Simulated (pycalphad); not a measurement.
CALPHAD calculation (pycalphad, COST 507 light-alloy database (1999)), 1 atm. The database dates from 1999; later assessments differ in places, in temperatures and in the compounds included. Amounts are mole fractions of atoms. Kinetics are ignored, which matters at the lower temperatures.

Q: Give the equilibrium state of Mg-10.07Y (wt.%) at 127 °C.

A: hcp, fraction 0.824, with 0.64 Y wt.%; MG24Y5, fraction 0.176, with 41.2 Y wt.%.

Database names, with the compositions (at.%) that they take in these runs: MG24Y5: Mg 84-86 Y 14-16.
